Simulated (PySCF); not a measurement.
Gas-phase reaction: 3 SiHCl + SiCl4 + HCl ⇌ 4 SiHCl2

Method: PySCF energies (xtb for GFN2) plus ideal-gas RRHO corrections (1 bar). † marks an energy on the PBE0/def2-TZVP geometry and frequencies; other levels use their own. CCSD(T) freezes the core. Open shells (unrestricted): SiHCl2 (multiplicity 2); the rest are closed-shell singlets. GFN2 has no spin-polarisation term. B3LYP is the form with VWN-RPA correlation. SiHCl, SiHCl2: computed as isolated molecules; such fragments, hydroxides, amides, oligomers or adducts are transient or little studied in the gas. CCSD(T) isn't extrapolated to the basis-set limit; its ΔH°(298 K) is 8.9 kJ in def2-SVP and -7.7 kJ in def2-TZVPP. The harmonic model lacks anharmonicity and excited electronic states, which grow with temperature; levels with a mode under 35 cm⁻¹ are left out.

ΔH° and ΔS° at 298 K: B3LYP/def2-TZVP† -41 kJ, -86 J/K; BLYP/def2-TZVP† -27 kJ, -86 J/K; CCSD(T)/def2-SVP† 9 kJ, -86 J/K; GFN2-xTB -5 kJ, -84 J/K.

With the heat capacities included, give log10 K (1 bar) at 500, 600, 1000, 1600, 2000 K from B3LYP/def2-TZVP†, BLYP/def2-TZVP†, CCSD(T)/def2-SVP†, GFN2-xTB.


| T (K) | B3LYP/def2-TZVP† | BLYP/def2-TZVP† | CCSD(T)/def2-SVP† | GFN2-xTB |
|---|---|---|---|---|
| 500 | -0.2 | -1.7 | -5.5 | -3.9 |
| 600 | -1.0 | -2.2 | -5.3 | -3.9 |
| 1000 | -2.4 | -3.1 | -5.0 | -4.1 |
| 1600 | -3.1 | -3.5 | -4.7 | -4.0 |
| 2000 | -3.3 | -3.6 | -4.6 | -4.0 |
